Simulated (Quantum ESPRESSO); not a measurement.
A self-consistent single point of Cr (P-1, 2 atoms in the cell) with Quantum ESPRESSO.

Level of theory: PBE, GBRV 1.5 ultrasoft (PBE) pseudopotentials (plane waves; Quantum ESPRESSO).

The change in words: atoms moved at random. Reference geometry:
```yaml
crystal:
  lattice:
    - [2.88000, 0.00000, 0.00000]
    - [0.00000, 2.88000, 0.00000]
    - [0.00000, 0.00000, 2.88000]
  atoms:
    - { symbol: Cr, position: [0.00000, 0.00000, 0.00000], spin: 1.5 }
    - { symbol: Cr, position: [0.50000, 0.50000, 0.50000], spin: -1.5 }
```
(The spins are starting values, not results.)

Reference input (self-consistent single point, DFT, PBE, plane waves, GBRV 1.5 ultrasoft (PBE) pseudopotentials): ecutwfc = 50 Ry; ecutrho = 400 Ry; occupations = smearing; smearing = gauss; degauss = 0.0147 Ry; nspin = 2; potentials = {Cr1: cr_pbe_v1.5.uspp.F.UPF, Cr2: cr_pbe_v1.5.uspp.F.UPF}; K_POINTS = automatic 9 9 9 0 0 0; conv_thr = 1e-09 Ry; mixing_beta = 0.4. This run's input differs from it in these lines:

```diff
@@ -28,4 +28,4 @@
 ATOMIC_POSITIONS {crystal}
-Cr1   0.0000000000    0.0000000000    0.0000000000
-Cr2   0.5000000000    0.5000000000    0.5000000000
+Cr1   0.0099260000   -0.0160090000   -0.0002680000
+Cr2   0.4900740000    0.5160090000    0.5002680000
 K_POINTS {automatic}
```

Log, with long lists cut:

```
     Self-consistent Calculation

     iteration #  1     ecut=    50.00 Ry     beta= 0.40

     negative rho (up, down):  2.050E-03 2.050E-03

     total energy              =    -350.14012568 Ry
     estimated scf accuracy    <       3.96413767 Ry

     total magnetization       =    -0.00 Bohr mag/cell
     absolute magnetization    =     1.32 Bohr mag/cell

     iteration #  2     ecut=    50.00 Ry     beta= 0.40

     negative rho (up, down):  1.719E-03 1.718E-03

     total energy              =    -350.97038294 Ry
     estimated scf accuracy    <       0.02122811 Ry

     total magnetization       =    -0.00 Bohr mag/cell
   [... lines left out ...]

     iteration # 17     ecut=    50.00 Ry     beta= 0.40

     negative rho (up, down):  1.664E-03 1.664E-03

     total energy              =    -350.98727620 Ry
     estimated scf accuracy    <          6.3E-09 Ry

     total magnetization       =     0.00 Bohr mag/cell
     absolute magnetization    =     2.44 Bohr mag/cell

     iteration # 18     ecut=    50.00 Ry     beta= 0.40

     negative rho (up, down):  1.665E-03 1.665E-03

     Magnetic moment per site  (integrated on atomic sphere of radius R)
     atom   1 (R=0.345)  charge= 12.0452  magn=  1.1164
     atom   2 (R=0.345)  charge= 12.0452  magn= -1.1164
     End of self-consistent calculation

     Number of k-points >= 100: set verbosity='high' to print the bands.

     the Fermi energy is    18.7308 ev

!    total energy              =    -350.98727636 Ry
     estimated scf accuracy    <          7.3E-10 Ry
     smearing contrib. (-TS)   =      -0.00122928 Ry
     internal energy E=F+TS    =    -350.98604708 Ry

     total magnetization       =     0.00 Bohr mag/cell
     absolute magnetization    =     2.43 Bohr mag/cell

     convergence has been achieved in  18 iterations

     negative rho (up, down):  1.665E-03 1.665E-03

     Forces acting on atoms (cartesian axes, Ry/au):

     atom    1 type  1   force =    -0.01254880    0.02066140    0.00033534
     atom    2 type  2   force =     0.01254880   -0.02066140   -0.00033534

     Total force =     0.034190     Total SCF correction =     0.000006

     negative rho (up, down):  1.665E-03 1.665E-03
          total   stress  (Ry/bohr**3)                   (kbar)     P=      -16.67
  -0.00011269  -0.00000304  -0.00000010          -16.58       -0.45       -0.01
  -0.00000304  -0.00012063   0.00000012           -0.45      -17.75        0.02
  -0.00000010   0.00000012  -0.00010667           -0.01        0.02      -15.69

   JOB DONE.
```

The run converged in 18 iterations. Against the reference run the free energy goes up by 16.7 meV/atom, the pressure goes from -2.06 to -1.67 GPa and the largest force goes from 0.000 to 0.622 eV/Å.

The starting cell has typed, rounded lattice constants, without a prior relaxation at this level. For this run, on top of that: atoms moved at random. The magnetic order is the one reached from the typed start; others were not searched systematically.

Cost on one core of a shared machine: roughly 5 min.
